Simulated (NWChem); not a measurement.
```tsv
	SMILES	formula	geometry optimised at
A	FCBr	CH2BrF	B3LYP/6-31G* (spherical d)
B	[SiH2]1[Si@H](CO1)Cl	CH5ClOSi2	PBE-D3(BJ)/def2-SVP
C	[F][Ga]([F])[SeH]	GaHSeF2	PBE-D3(BJ)/def2-SVP
D	O[SiH2][SiH](O)O	Si2H6O3	PBE0/def2-SVP
```

Problem. Rank by dipole moment, lowest first, as NWChem gives it at M06-L/6-31G*. Flexible species stand in one conformer each, which need not be the lowest.

Solution. B (0.95 D), D (1.30 D), A (1.79 D), C (2.54 D)
